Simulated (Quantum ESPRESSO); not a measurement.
Input and output of a dielectric-response calculation for CaF2 (Fm-3m, 3 atoms in the cell) (Quantum ESPRESSO).

Method of the run: PBE, GBRV 1.5 ultrasoft (PBE) pseudopotentials (plane waves; Quantum ESPRESSO).

```xyz
3
Lattice="-2.7437 0.0000 2.7437 0.0000 2.7437 2.7437 -2.7437 2.7437 0.0000" Properties=species:S:1:pos:R:3 pbc="T T T"
Ca     0.0000     0.0000     0.0000
F     -1.3718     1.3718     1.3718
F     -4.1155     4.1155     4.1155
```

Reference input (self-consistent single point, DFT, PBE, plane waves, GBRV 1.5 ultrasoft (PBE) pseudopotentials): ecutwfc = 40 Ry; ecutrho = 200 Ry; occupations = smearing; smearing = fd; degauss = 0.00147 Ry; potentials = {Ca: ca_pbe_v1.uspp.F.UPF, F: f_pbe_v1.4.uspp.F.UPF}; K_POINTS = automatic 8 8 8 0 0 0; conv_thr = 1e-09 Ry; mixing_beta = 0.7. This run's input differs from it in these lines:

```diff
@@ -15,5 +15,4 @@
     ecutrho = 200
-    occupations = 'smearing'
-    smearing = 'fd'
-    degauss = 0.00147
+    occupations = 'fixed'
+    nbnd = 18
 /
@@ -31,3 +30,3 @@
 K_POINTS {automatic}
-8 8 8  0 0 0
+8 8 8  1 1 1
```

Step 2 (ph.x):

```fortran
phonons at the zone centre
&INPUTPH
    prefix = 'run'
    outdir = './tmp/'
    tr2_ph = 1.0d-14
    trans = .false.
    epsil = .true.
    zeu = .true.
/
0.0 0.0 0.0
```

Output, abridged:

Output of step 1:

```
     Self-consistent Calculation

     iteration #  1     ecut=    40.00 Ry     beta= 0.70

     total energy              =    -172.55836004 Ry
     estimated scf accuracy    <       0.34276349 Ry

     iteration #  2     ecut=    40.00 Ry     beta= 0.70

     total energy              =    -172.62835871 Ry
     estimated scf accuracy    <       0.38241345 Ry

     iteration #  3     ecut=    40.00 Ry     beta= 0.70

     total energy              =    -172.70870773 Ry
     estimated scf accuracy    <       0.00303919 Ry

   [... 3 blocks of this kind left out ...]

     iteration #  7     ecut=    40.00 Ry     beta= 0.70

     total energy              =    -172.70920513 Ry
     estimated scf accuracy    <          7.8E-09 Ry

     iteration #  8     ecut=    40.00 Ry     beta= 0.70
     End of self-consistent calculation

     highest occupied, lowest unoccupied level (ev):     3.2079   10.5489

!    total energy              =    -172.70920513 Ry
     estimated scf accuracy    <          1.6E-10 Ry

     convergence has been achieved in   8 iterations

     Forces acting on atoms (cartesian axes, Ry/au):

     atom    1 type  1   force =     0.00000000    0.00000000    0.00000000
   [... zero for the other atoms too ...]

     Total force =     0.000000     Total SCF correction =     0.000000

          total   stress  (Ry/bohr**3)                   (kbar)     P=        5.95
   0.00004044  -0.00000000  -0.00000000            5.95       -0.00       -0.00
  -0.00000000   0.00004044   0.00000000           -0.00        5.95        0.00
  -0.00000000   0.00000000   0.00004044           -0.00        0.00        5.95

   JOB DONE.
```

Output of step 2:

```
     Reading xml data from directory:

     ./tmp/run.save/

     G-vector sticks info
     --------------------
     sticks:   dense  smooth     PW     G-vecs:    dense   smooth      PW
     Sum         745     595    199                13371     9505    1807

     Reading collected, re-writing distributed wavefunctions in ./tmp/

     Number and degeneracy of irreps per q-point
       N         xq(1)         xq(2)         xq(3)   N irreps
       1   0.000000000   0.000000000   0.000000000       3
        3   3   3

     Calculation of q =    0.0000000   0.0000000   0.0000000

     phonons at the zone centre

     bravais-lattice index     =            2
     lattice parameter (alat)  =      10.3695  a.u.
     unit-cell volume          =     278.7486 (a.u.)^3
     number of atoms/cell      =            3
     number of atomic types    =            2
     kinetic-energy cut-off    =      40.0000  Ry
     charge density cut-off    =     200.0000  Ry
     convergence threshold     =      1.0E-14
     beta                      =       0.7000
     number of iterations used =            4
     Exchange-correlation= PBE
   [... lines left out ...]
     Q(r) pseudized with  8 coefficients,  rinner =    1.500   1.500   1.500
                                                       1.500   1.500

     ./f_pbe_v1.4.uspp.F.UPF
     Pseudo is Ultrasoft, Zval =  7.0
     Using radial grid of  799 points,  4 beta functions with:
     Q(r) pseudized with  8 coefficients,  rinner =    0.950   0.950   0.950

     Mode symmetry, O_h (m-3m)  point group:

     Electric field:
     Dielectric constant
     Born effective charges as d Force / d E

     Atomic displacements:
     There are    3 irreducible representations

     Representation     1      3 modes -  To be done

     Representation     2      3 modes -  To be done

     Representation     3      3 modes -  To be done
     Electric Fields Calculation

      iter #   1   av.it.:   5.0
      thresh= 1.000E-02 alpha_mix =  0.700 |ddv_scf|^2 =  1.996E-08

      iter #   2   av.it.:  10.3
      thresh= 1.413E-05 alpha_mix =  0.700 |ddv_scf|^2 =  2.339E-09

   [... 3 blocks of this kind left out ...]

      iter #   6   av.it.:  10.4
      thresh= 1.371E-08 alpha_mix =  0.700 |ddv_scf|^2 =  1.463E-16

     End of electric fields calculation
          Dielectric constant in cartesian axis

          (       2.263561927      -0.000000000       0.000000000 )
          (       0.000000000       2.263561927      -0.000000000 )
          (       0.000000000      -0.000000000       2.263561927 )

          Effective charges (d Force / dE) in cartesian axis without acoustic sum rule applied (asr)

           atom    1  Ca    Mean Z*:        2.36318
      Ex  (        2.36318       -0.00000       -0.00000 )
      Ey  (       -0.00000        2.36318        0.00000 )
      Ez  (       -0.00000        0.00000        2.36318 )
           atom    2  F     Mean Z*:       -1.17836
      Ex  (       -1.17836       -0.00000        0.00000 )
      Ey  (        0.00000       -1.17836        0.00000 )
      Ez  (        0.00000        0.00000       -1.17836 )
           atom    3  F     Mean Z*:       -1.17836
      Ex  (       -1.17836        0.00000       -0.00000 )
      Ey  (       -0.00000       -1.17836        0.00000 )
      Ez  (       -0.00000        0.00000       -1.17836 )

          Effective charges Sum: Mean:        0.00647
              0.00647       -0.00000       -0.00000
             -0.00000        0.00647        0.00000
             -0.00000        0.00000        0.00647

          Effective charges (d Force / dE) in cartesian axis with asr applied:
           atom    1  Ca    Mean Z*:        2.36103
      E*x (        2.36103       -0.00000        0.00000 )
      E*y (       -0.00000        2.36103        0.00000 )
      E*z (       -0.00000        0.00000        2.36103 )
           atom    2  F     Mean Z*:       -1.18051
      E*x (       -1.18051        0.00000        0.00000 )
      E*y (        0.00000       -1.18051        0.00000 )
      E*z (        0.00000       -0.00000       -1.18051 )
           atom    3  F     Mean Z*:       -1.18051
      E*x (       -1.18051        0.00000       -0.00000 )
      E*y (        0.00000       -1.18051       -0.00000 )
      E*z (       -0.00000       -0.00000       -1.18051 )
   JOB DONE.
```

The run converged in 8 iterations. 

Summary of the result:
```
Quantity                                                                                                      Value
----------------------------------------------------------------------------------------  -------------------------
Free energy E − TS                                                                                    -2349.8284 eV
Top of the valence band (on the code's own zero)                                                            3.21 eV
Gap on the k-point mesh                                                                                     7.34 eV
Pressure                                                                                                   0.59 GPa
ε∞ at this k-point mesh, which may be far from converged in small-gap cells (xx, yy, zz)           2.26, 2.26, 2.26
Born charges at this mesh (mean of the diagonal, e)                                       Ca 2.36, F -1.18, F -1.18
```

The starting cell has typed, rounded lattice constants, without a prior relaxation at this level. Its lattice was rescaled by up to half a per cent. The shifted mesh does not hold Γ, so a gap read on it misses any band edge there.
